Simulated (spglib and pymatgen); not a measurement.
This cell was written in a non-standard basis with a shifted origin.

```cif
data_Cd2Ce2Cs2Se6
_chemical_formula_sum 'Cd2 Ce2 Cs2 Se6'
_space_group_name_H-M_alt 'P 1'
_space_group_IT_number 1
_cell_length_a 14.28834
_cell_length_b 11.56324
_cell_length_c 14.28834
_cell_angle_alpha 35.975
_cell_angle_beta 110.995
_cell_angle_gamma 144.025
loop_
_space_group_symop_operation_xyz
  'x, y, z'
loop_
_atom_site_label
_atom_site_type_symbol
_atom_site_fract_x
_atom_site_fract_y
_atom_site_fract_z
_atom_site_occupancy
Cd1 Cd 0.74363 0.53585 0.16774 1
Cd2 Cd 0.82231 0.03585 0.24642 1
Ce1 Ce 0.28297 0.28585 0.70708 1
Ce2 Ce 0.28297 0.78585 0.70708 1
Cs1 Cs 0.02540 0.53585 0.44951 1
Cs2 Cs 0.54054 0.03585 0.96465 1
Se1 Se 0.66253 0.33846 0.08664 1
Se2 Se 0.66253 0.73324 0.08664 1
Se3 Se 0.34266 0.53585 0.76677 1
Se4 Se 0.90341 0.23324 0.32752 1
Se5 Se 0.90341 0.83846 0.32752 1
Se6 Se 0.22328 0.03585 0.64739 1
```

Q: Find the space group, the conventional cell and the occupied Wyckoff positions.

A: Orthorhombic, point group mmm, Pearson symbol oS24; the primitive cell holds 12 atoms. Sites, in one of the equivalent choices of origin:

Space group Cmcm (No. 63); a = 4.447 Å, b = 16.187 Å, c = 11.563 Å, α = β = γ = 90.00°

```
atom  site  symmetry       x       y       z
----  ----  --------  ------  ------  ------
Cs      4c       m2m  0.0000  0.7424  0.2500
Ce      4a     2/m..  0.0000  0.0000  0.0000
Cd      4c       m2m  0.0000  0.4607  0.2500
Se      4c       m2m  0.0000  0.0597  0.2500
Se      8f       m..  0.0000  0.3796  0.0526
```

The structure is the DFT-relaxed one (GGA, GGA+U or r2SCAN) of Materials Project entry mp-574426. Analysis: spglib and pymatgen, 0.01 Å.
